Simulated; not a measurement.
## Al2SeTe monolayer in a perpendicular field

Wanted: the out-of-plane response of the Al2SeTe monolayer. A positive field points along +c.

Calculated with an electronic-structure code; plane-wave DFT, PBE-D3(BJ), built-in PAW (set soft_1); PAW set soft_1.

Report form: the programs' logs are mostly left out.

## Step 1: The structure

The cell holds 4 atoms: 1 Te, 2 Al and 1 Se. Cell: a = 3.947 Å, b = 3.947 Å, c = 40.186 Å, α = 90.0°, β = 90.0°, γ = 120.0°. Vacuum lies along c.

## Step 2: Relaxation

The starting cell is a guess, so the in-plane lattice and the atoms are relaxed first, with the slab cut off from its images along the normal.

Contents of input.yaml:

```yaml
crystal:
  lattice:
    - [3.9468, 0.0, 0.0]
    - [-1.9734, 3.4180290637, 0.0]
    - [0.0, 0.0, 40.1855164787]
  atoms:
    - { symbol: Te, position: [0.3333333333, 0.6666666667, 0.442945657] }
    - { symbol: Al, position: [0.0, 0.0, 0.4751227846] }
    - { symbol: Al, position: [0.0, 0.0, 0.5353434863] }
    - { symbol: Se, position: [0.3333333333, 0.6666666667, 0.557054343] }
  periodic: [true, true, false]
kpoints:
  mp_grid: { grid: [12, 12, 1] }
hamiltonian:
  xc: pbe
  dispersion: d3bj
  pseudopotentials: { kind: paw, paw: { folder: soft_1 } }
scf:
  occupations: { method: fermi_dirac, width: 0.05 }
  convergence: { dr2_threshold: 1.0e-09 }
relax:
  f_tol: 0.004
  max_steps: 90
  cell: {}
output:
  write_potential: true
  write_density: true
  volumetric_format: npy
```

On the command line:

```sh
> dft run input.yaml --threads 2 --pin off --max-ram 3072MiB --backend cpu --events-out ev --progress --plain --runs-dir out
```

Wall time 1.8 min (2 threads of Arm Neoverse V1, shared host); peak memory 0.74 GiB.

Step by step:

```csv
step,energy less that of the first step (eV),largest force component (eV/Å),volume (Å³)
1,0.0000,1.1420,542.11
2,-0.1914,0.3640,539.74
3,-0.2049,0.1373,533.54
4,-0.2064,0.0191,530.67
5,-0.2065,0.0099,530.04
6,-0.2065,0.0045,529.81
7,-0.2065,0.0000,529.88
8*,-0.2063,0.0000,529.88
```

Relaxation steps marked * repeat the geometry before them on a plane-wave basis chosen anew for their cell, so energy and pressure can jump there.

The run keeps the 6 symmetry operations that it works with, so distortions that break them were not tested.

```csv
cell as run,before,after,change
a (Å),3.947,3.902,-1.1 %
b (Å),3.947,3.902,-1.1 %
```

The atoms that moved most (Å, along periodic axes as changes of fractional coordinates times the final cell, across vacuum about the mean position):

| atom | dx | dy | dz | length |
| --- | --- | --- | --- | --- |
| Se4 | 0.000 | 0.000 | 0.253 | 0.253 |
| Te1 | 0.000 | 0.000 | -0.178 | 0.178 |
| Al2 | 0.000 | 0.000 | -0.105 | 0.105 |
| Al3 | 0.000 | 0.000 | 0.030 | 0.030 |

Final coordinates:

```cif
data_structure
_symmetry_space_group_name_H-M 'P 1'
_symmetry_Int_Tables_number 1
_cell_length_a 3.9020
_cell_length_b 3.9020
_cell_length_c 40.1855
_cell_angle_alpha 90.000
_cell_angle_beta 90.000
_cell_angle_gamma 120.000
_cell_volume 529.88
loop_
_atom_site_label
_atom_site_type_symbol
_atom_site_fract_x
_atom_site_fract_y
_atom_site_fract_z
_atom_site_occupancy
Te1 Te 0.33333 0.66667 0.43851 1
Al2 Al 0.00000 0.00000 0.47252 1
Al3 Al 0.00000 0.00000 0.53610 1
Se4 Se 0.33333 0.66667 0.56334 1
```

The lattice constant a goes from 3.947 to 3.902 Å.

## Step 3: Atoms held, field 0

A sawtooth potential applies the field, turning back in the middle of the vacuum. With the dipole correction the typed value is the field outside the slab. The induced dipole is small, so the SCF threshold is tight.

The cell differs from the one that the last finished run ended in (c 40.186 → 23.017 Å).

Contents of input.yaml:

```yaml
crystal:
  lattice:
    - [3.9020189053, 0.0, 0.0]
    - [-1.9510094526, 3.379247498, 0.0]
    - [0.0, 0.0, 23.0167171928]
  atoms:
    - { symbol: Te, position: [0.3333333333, 0.6666666667, 0.3910201409] }
    - { symbol: Al, position: [0.0, 0.0, 0.4504081743] }
    - { symbol: Al, position: [0.0, 0.0, 0.5614086353] }
    - { symbol: Se, position: [0.3333333333, 0.6666666667, 0.6089798591] }
kpoints:
  mp_grid: { grid: [12, 12, 1] }
  band_path:
    path: [[0, 0, 0], [0.5, 0, 0], [0.33333333, 0.33333333, 0], [0, 0, 0]]
    npoints: 16
hamiltonian:
  xc: pbe
  dispersion: d3bj
  pseudopotentials: { kind: paw, paw: { folder: soft_1 } }
scf:
  occupations: { method: fermi_dirac, width: 0.02585 }
  convergence: { dr2_threshold: 1.0e-10 }
efield:
  axis: 3
  dipole_correction: true
  ramp_position: 0.97
  ramp_width: 0.06
  amplitude: 0
output:
  dos: { projected: true, e_range: [-6, 5] }
  write_potential: true
  write_density: true
  volumetric_format: npy
  elf: true
```

Elapsed: 15 s, on 2 threads; peak memory 0.56 GiB; 30 s of CPU time.

This step gave:

```yaml
gap_on_the_k_mesh: 1.568 eV
dipole_along_the_normal: -0.01154 e·Å
gap_along_the_path: 1.568 eV
smallest_direct_gap_along_the_path: 1.933 eV
step_between_the_vacuum_levels: 0.1583 eV
ionisation_energy_upper_face: 5.331 eV
electron_affinity_upper_face: 3.763 eV
ionisation_energy_lower_face: 5.173 eV
gap_the_smaller_of_path_and_mesh: 1.568 eV
```

Running mean over a fixed 2.7 Å (it still follows the layers) of the planar mean; the ramp of the sawtooth is left out. Electron's electrostatic potential energy less the Fermi level against z:

| z (Å) | electron's electrostatic potential energy less the Fermi level (eV) |
| --- | --- |
| 3.5 | 4.40 |
| 4.0 | 4.40 |
| 4.5 | 4.40 |
| 5.0 | 4.39 |
| 5.5 | 4.38 |
| 6.0 | 4.32 |
| 6.5 | 4.10 |
| 7.0 | 3.18 |
| 7.5 | 1.45 |
| 8.0 | -0.402 |
| 8.5 | -2.50 |
| 9.0 | -3.88 |
| 9.5 | -4.63 |
| 10.0 | -4.00 |
| 10.5 | -2.70 |
| 11.0 | -1.44 |
| 11.5 | -0.858 |
| 12.0 | -1.20 |
| 12.5 | -1.95 |
| 13.0 | -2.71 |
| 13.5 | -3.13 |
| 14.0 | -2.31 |
| 14.5 | -0.978 |
| 15.0 | 0.932 |
| 15.5 | 2.51 |
| 16.0 | 3.73 |
| 16.5 | 4.36 |
| 17.0 | 4.51 |
| 17.5 | 4.54 |
| 18.0 | 4.55 |
| 18.5 | 4.55 |
| 19.0 | 4.56 |
| 19.5 | 4.56 |

The density of states has structure finer than the step of the table below, so its rows give means over 0.25 eV, whole bins alone (the curve runs from -6 to 2.79 eV). Peaks (eV: height): -4.040: 10.8, -3.270: 6.00, -3.020: 6.92, -2.470: 7.45, -2.090: 4.94, 1.990: 6.99, 2.520: 6.11.

Table of density of states by energy, zero at the Fermi level of the run, which the smearing sets inside the gap; means over each step:

| energy (eV) | density of states (states/eV a cell) |
| --- | --- |
| -5.75 | 1.93 |
| -5.50 | 0.905 |
| -5.25 | 0.703 |
| -5.00 | 0.694 |
| -4.75 | 1.06 |
| -4.50 | 1.11 |
| -4.25 | 1.85 |
| -4.00 | 4.71 |
| -3.75 | 2.64 |
| -3.50 | 3.15 |
| -3.25 | 3.74 |
| -3.00 | 4.26 |
| -2.75 | 3.11 |
| -2.50 | 4.01 |
| -2.25 | 2.13 |
| -2.00 | 3.01 |
| -1.75 | 1.97 |
| -1.50 | 1.95 |
| -1.25 | 2.79 |
| -1.00 | 0.715 |
| -0.75 | 0.102 |
| -0.50 | 0 |
| -0.25 | 0 |
| 0.00 | 0 |
| 0.25 | 0 |
| 0.50 | 0 |
| 0.75 | 0.195 |
| 1.00 | 2.06 |
| 1.25 | 2.08 |
| 1.50 | 1.39 |
| 1.75 | 1.64 |
| 2.00 | 2.35 |
| 2.25 | 1.33 |
| 2.50 | 3.80 |

Projected DOS per atom over height of the atomic layer and energy from the Fermi level. Layers: Te Al Al Se from below.

Ten even steps from '0' (0.00 states/eV) to '9' (2.02 states/eV), each cell a mean:
```
2552
1220
1231
1121
1231
0000
0000
0000
0000
3101
4212
4211
6311
7207
6217
2129
3225
3226
0012
1001
1100
3311
```
Columns: height of the atomic layer (Å) from 9 to 14.0 (not evenly spaced); rows upwards: energy from the Fermi level (eV) from -5.96 to 2.77.

Electronic bands along the path, in eV, zero at the Fermi level of the run, which the smearing sets inside the gap:

```csv
point,band 16,band 17,band 18,band 19,band 20,band 21,band 22,band 23
Γ,-2.39,-1.29,-0.78,-0.78,1.16,2.81,3.31,3.31
halfway,-3.15,-2.93,-1.60,-1.21,1.46,2.32,3.48,3.84
M,-3.36,-2.65,-2.18,-2.18,0.79,1.62,2.49,2.85
halfway,-3.60,-3.26,-2.48,-2.15,1.17,2.31,2.97,3.41
K,-4.35,-3.15,-2.33,-2.28,0.87,2.59,3.04,3.86
halfway,-3.44,-3.06,-2.39,-1.24,1.99,2.75,3.20,3.89
Γ,-2.39,-1.29,-0.78,-0.78,1.16,2.81,3.31,3.31
```

Electrostatic potential energy in the ca plane at fractional y = 0.667, with atoms of Te and Se within 0.2 Å of it. With pseudopotentials it is smooth inside the atoms' cores, unlike the true potential.

Ten even steps from '0' (-22 eV) to '9' (4 eV), each cell a mean:
```
99999999988877778887667889999999999999999999
99999999998876678887667889999999999999999999
99999999988877778887777889999999999999999999
99999998755678889998877668999999999999999999
99999986200047899999863113799999999999999999
99999983046106899999841671489999999999999999
99999982189406899999833993389999999999999999
99999984034016899999841551589999999999999999
99999997300157899999874114799999999999999999
99999998766677889988777778999999999999999999
```
Columns run along c (16.0 Å, from fractional 0.24 to 0.93 of the cell; values clipped at the 3rd and 97th percentile), rows up along a (3.9 Å). Atoms in or near the plane, at fractional coordinates: Te at (0.39, 0.33), Se at (0.61, 0.33).

Valence density in the ca plane at fractional y = 0.667, with atoms of Te and Se within 0.2 Å of it. It is the smooth field of the valence electrons, not physical close to the nuclei.

Ten steps, logarithmic in the rise over the least value, from '0' (0 e/Å³) to '9' (42 e/Å³), each cell a mean:
```
00000000000000000000000000000000000000000000
00000000000000000000000000000000000000000000
00000000000000000000000000000000000000000000
00000000000000000001111000000000111100000000
00000000000000000012331100000001122210000000
00000000000000000125653100000001267521000000
00000000000000000136774100000001389721000000
00000000000000000125653100000001256421000000
00000000000000000012321100000001122210000000
00000000000000000001111000000000111000000000
```
Columns run along c (16.0 Å, from fractional 0.07 to 0.77 of the cell), rows up along a (3.9 Å). Atoms in or near the plane, at fractional coordinates: Te at (0.39, 0.33), Se at (0.61, 0.33).

ELF in the ca plane at fractional y = 0.667, with atoms of Te and Se within 0.2 Å of it. It is the smooth field of the valence electrons, not physical close to the nuclei.

Values, 6 rows by 16 columns, each cell a mean:
```
0.00 0.00 0.00 0.00 0.00 0.03 0.14 0.33 0.43 0.47 0.52 0.35 0.28 0.09 0.01 0.00
0.00 0.00 0.00 0.00 0.01 0.08 0.30 0.46 0.52 0.43 0.45 0.44 0.44 0.21 0.04 0.00
0.00 0.00 0.00 0.00 0.06 0.46 0.70 0.48 0.62 0.24 0.18 0.65 0.75 0.73 0.31 0.03
0.00 0.00 0.00 0.01 0.15 0.67 0.61 0.09 0.43 0.17 0.13 0.64 0.38 0.85 0.53 0.08
0.00 0.00 0.00 0.01 0.13 0.64 0.64 0.18 0.48 0.18 0.13 0.66 0.53 0.84 0.49 0.06
0.00 0.00 0.00 0.00 0.04 0.34 0.66 0.57 0.65 0.30 0.25 0.62 0.74 0.61 0.21 0.02
```
Columns run along c (16.0 Å, from fractional 0.07 to 0.77 of the cell), rows up along a (3.9 Å). Atoms in or near the plane, at fractional coordinates: Te at (0.39, 0.33), Se at (0.61, 0.33).

The gap is 1.57 eV, with the valence edge 5.33 eV and the conduction edge 3.76 eV under the upper vacuum level. Spin-orbit coupling, left out in this run, matters for the bands of elements this heavy.

## Step 4: Atoms held, field 0.1 V/Å

Changes to input.yaml since step 3:

```diff
@@ -25,7 +25,6 @@
   dipole_correction: true
-  ramp_position: 0.97
-  ramp_width: 0.06
-  amplitude: 0
+  ramp_position: 0.9522
+  ramp_width: 0.0878
+  amplitude: 0.1
 output:
-  dos: { projected: true, e_range: [-6, 5] }
   write_potential: true
@@ -33,2 +32 @@
   volumetric_format: npy
-  elf: true
```

Wall time 15 s (2 threads); peak memory 0.51 GiB.

The dipole is 0.0400 e·Å, 0.0516 e·Å from its value without field, and the gap 1.598 eV.

## Step 5: Atoms held, field -0.1 V/Å

Changes to input.yaml since step 4:

```diff
@@ -27,3 +27,3 @@
   ramp_width: 0.0878
-  amplitude: 0.1
+  amplitude: -0.1
 output:
```

It took 15 s on 2 threads; peak memory 0.51 GiB; 30 s of CPU time.

The dipole is -0.0631 e·Å, -0.0516 e·Å from its value without field, and the gap 1.538 eV.

## Step 6: Response, atoms held

This step: plane-wave DFT, PBE-D3(BJ), built-in PAW (set soft_1); response to a field along the normal, atoms held; PAW set soft_1.

The dipoles give the slope, and the difference of two potentials shows where the field is screened.

This step gave:

| Quantity | Value |
| --- | --- |
| equivalent conductor thickness p/(ε₀AE) | 7.079 Å |
| distance between the outer atoms | 5.017 Å |

The dipole of the cell by applied field:

```
applied field (V/Å)  dipole of the cell (e·Å)
            -0.1000                   -0.0631
             0.0000                   -0.0115
             0.1000                    0.0400
```

Local field over the applied field, running mean. From the potentials at -0.1 and 0.1 V/Å; running mean over 2.5 Å. Local field over applied field against z:

z (Å), local field over applied field and a bar:
```
      4.5      0.997 ##############################
      5.0      0.992 ##############################
      5.5      0.977 #############################
      6.0      0.942 ############################
      6.5      0.864 ##########################
      7.0      0.730 #####################
      7.5      0.561 ################
      8.0      0.382 ##########
      8.5      0.215 #####
      9.0      0.098 #
      9.5      0.060 
     10.0      0.067 
     10.5      0.084 #
     11.0      0.114 ##
     11.5      0.145 ###
     12.0      0.137 ##
     12.5      0.111 ##
     13.0      0.101 #
     13.5      0.110 ##
     14.0      0.161 ###
     14.5      0.283 #######
     15.0      0.452 #############
     15.5      0.629 ##################
     16.0      0.789 #######################
     16.5      0.902 ###########################
     17.0      0.961 #############################
     17.5      0.985 ##############################
     18.0      0.995 ##############################
     18.5      0.998 ##############################
```

Electrons, planar mean, per unit field. Table of induced electron density by z:

```
z (Å)  induced electron density (e/Å³ per V/Å)
  4.5                                   1.3e-5
  5.0                                   3.8e-5
  5.5                                   1.1e-4
  6.0                                   2.9e-4
  6.5                                   7.3e-4
  7.0                                  0.00166
  7.5                                  0.00304
  8.0                                  0.00316
  8.5                                  0.00116
  9.0                                   8.4e-4
  9.5                                   2.2e-4
 10.0                                 -0.00108
 10.5                                 -0.00116
 11.0                                   5.0e-4
 11.5                                   3.0e-4
 12.0                                  -7.6e-4
 12.5                                   1.9e-4
 13.0                                  0.00139
 13.5                                  -7.1e-5
 14.0                                  -7.8e-4
 14.5                                 -0.00178
 15.0                                 -0.00347
 15.5                                 -0.00257
 16.0                                 -0.00123
 16.5                                  -5.0e-4
 17.0                                  -1.9e-4
 17.5                                  -6.6e-5
 18.0                                  -2.2e-5
 18.5                                  -7.4e-6
```

The smaller of the gaps on the path and on the k-mesh, counted as 0 under 0.03 eV. Table of gap by applied field:

| applied field (V/Å) | gap (eV) |
| --- | --- |
| -0.1000 | 1.54 |
| 0.0000 | 1.57 |
| 0.1000 | 1.60 |

By hand: between -0.1 and 0.1 V/Å the dipole changes by 0.1032 e·Å, a slope of 0.5159 e·Å²/V. A perfect conductor of thickness t has p = ε₀AEt, so t = 180.95 × 0.5159 / 13.186 = 7.08 Å (e/ε₀ = 180.95 V·Å, A in Å²).

The induced dipole is that of a conductor 7.08 Å thick.

## Step 7: What came out

```
gap without field                          : 1.57 eV
ionisation energy, upper face              : 5.33 eV
electron affinity, upper face              : 3.76 eV
step between the vacuum levels             : 0.158 eV
equivalent conductor thickness, atoms held : 7.08 Å
```

What this shows: The induced dipole equals that of a perfect conductor 7.08 Å thick, while the outer atoms lie 5.02 Å apart; an out-of-plane ε follows only once a thickness t is chosen, by 1 − 1/ε = 7.08 Å / t. The two faces differ: the vacuum level above lies 0.16 eV higher than the one below. The gap goes from 1.57 eV to 1.54 eV at -0.1 V/Å. Semilocal functionals give gaps that are too small, and excitons are not included. Spin-orbit coupling is left out, which matters for the bands of elements this heavy.

[Logs are printed without paths, hosts, clocks, repeated set-up lines and the standing remarks that a program may print on its own settings, such as how far it seeks lower states.]

[Hosts, paths, dates, database ids (printed as entryN), source tags and the programs' standing remarks are cut or masked in the printed files.]

[Maps of the electrostatic potential energy from the program leave out the sawtooth potential of an applied field or a dipole correction, so their vacuum need not be flat; planar profiles and work functions include it.]

[The density of states shown here was stored with 400 of the rows of the run's finer table, so its peaks can read low, often by over a quarter, or be missed, and its means over a window can be off by a tenth or more.]
